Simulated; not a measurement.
# 1T-GeClI monolayer in a perpendicular field

Wanted: the out-of-plane response of the 1T-GeClI monolayer. A positive field points along +c.

Main program and level: unnamed code; plane-wave DFT, PBE-D3(BJ), built-in PAW (set soft_1); PAW set soft_1.

**1. The structure**

The cell holds 3 atoms: 1 I, 1 Ge and 1 Cl. Its edges and angles: a = 3.684 Å, b = 3.684 Å, c = 35.601 Å, α = 90.0°, β = 90.0°, γ = 120.0°. Vacuum lies along c.

**2. Relaxing the slab**

The starting cell is a guess, so the in-plane lattice and the atoms are relaxed first, with the slab cut off from its images along the normal.

File input.yaml:

```yaml
crystal:
  lattice:
    - [3.68427, 0.0, 0.0]
    - [-1.842135, 3.1906714144, 0.0]
    - [0.0, 0.0, 35.6008001359]
  atoms:
    - { symbol: I, position: [0.6666666667, 0.3333333333, 0.4676861176] }
    - { symbol: Ge, position: [0.0, 0.0, 0.5071900877] }
    - { symbol: Cl, position: [0.3333333333, 0.6666666667, 0.5323138824] }
  periodic: [true, true, false]
kpoints:
  mp_grid: { grid: [12, 12, 1] }
hamiltonian:
  xc: pbe
  dispersion: d3bj
  pseudopotentials: { kind: paw, paw: { folder: soft_1 } }
scf:
  occupations: { method: fermi_dirac, width: 0.05 }
  convergence: { dr2_threshold: 1.0e-09 }
relax:
  f_tol: 0.004
  max_steps: 90
  cell: {}
output:
  write_potential: true
  write_density: true
  volumetric_format: npy
```

Run with:

```console
$ dft run input.yaml --threads 2 --pin off --max-ram 3072MiB --backend cpu --events-out ev --progress --plain --runs-dir out
```

The runs that follow: single point, field 0; single point, field 0.1 V/Å; atoms held, field -0.1 V/Å; response, atoms held. Settings of the main run: cutoff 420 eV, 18×18×1 k-mesh, smearing width 0.02585 eV, 1 layers, stack 1T-GeClI monolayer, PAW set soft 1.

What does the calculation give for the gap without field; and equivalent conductor thickness, atoms held?

The induced dipole equals that of a perfect conductor 4.94 Å thick, while the outer atoms lie 3.21 Å apart; an out-of-plane ε follows only once a thickness t is chosen, by 1 − 1/ε = 4.94 Å / t. The two faces differ: the vacuum level above lies 0.71 eV higher than the one below. The gap stays within 0.01 eV of 2.62 eV over the fields run, up to 0.1 V/Å in size.

| Property | Result |
| --- | --- |
| gap without field | 2.62 eV |
| ionisation energy, upper face | 6.79 eV |
| electron affinity, upper face | 4.18 eV |
| step between the vacuum levels | 0.706 eV |
| equivalent conductor thickness, atoms held | 4.94 Å |

Semilocal functionals give gaps that are too small, and excitons are not included. Spin-orbit coupling is left out, which matters for the bands of elements this heavy.

Measured cost of this study's runs, whether or not they are used above (PBE-D3(BJ), GeICl, 3 atoms, cutoff 420 eV), all on 2 threads of Arm Neoverse V1, shared host:

| run | k-mesh | runs | wall time |
| --- | --- | --- | --- |
| cell relaxation | 12×12×1 | 1 | 1.8 min |
| SCF, bands and DOS | 18×18×1 | 1 | 24 s |
| SCF and bands | 18×18×1 | 2 | 24 to 25 s each |

[Logs are printed without paths, hosts, clocks, repeated set-up lines and the standing remarks that a program may print on its own settings, such as how far it seeks lower states.]

[Hosts, paths, dates, database ids (printed as entryN), source tags and the programs' standing remarks are cut or masked in the printed files.]

[Maps of the electrostatic potential energy from the program leave out the sawtooth potential of an applied field or a dipole correction, so their vacuum need not be flat; planar profiles and work functions include it.]
